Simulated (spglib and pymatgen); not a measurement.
Space group R-3, hexagonal axes (No. 148); a = 7.4026 Å, b = 7.4026 Å, c = 7.4062 Å, α = 90.00°, β = 90.00°, γ = 120.00°

| atom | site | symmetry | x | y | z |
|---|---|---|---|---|---|
| Ba | 3a | -3. | 0.0000 | 0.0000 | 0.0000 |
| Sn | 3b | -3. | 0.0000 | 0.0000 | 0.5000 |
| F | 18f | 1 | 0.2691 | 0.4318 | 0.0012 |

Problem. Which reflections appear in the electron diffraction pattern down [111]?

Solution. one of each Friedel pair, out to 0.91 1/Å (kinematic intensities, thin crystal, no double diffraction; above 0.5 % of the strongest):

```tsv
hkl	g (1/Å)	d (Å)	I (%)
0 1 -1	0.206	4.847	1.1
0 2 -2	0.413	2.424	94
3 -2 -1	0.434	2.303	67
3 -3 0	0.468	2.137	69
3 -1 -2	0.493	2.028	100
3 -4 1	0.578	1.729	0.6
3 0 -3	0.619	1.616	1.8
0 3 -3	0.619	1.616	1.4
3 -5 2	0.732	1.367	24
3 1 -4	0.780	1.282	27
0 4 -4	0.825	1.212	36
6 -4 -2	0.868	1.151	81
6 -5 -1	0.879	1.138	1.9
6 -3 -3	0.906	1.104	0.9
3 -6 3	0.906	1.104	0.9
```

Structure: Materials Project mp-8290, relaxed with DFT. Analysis: spglib and pymatgen, 0.01 Å.
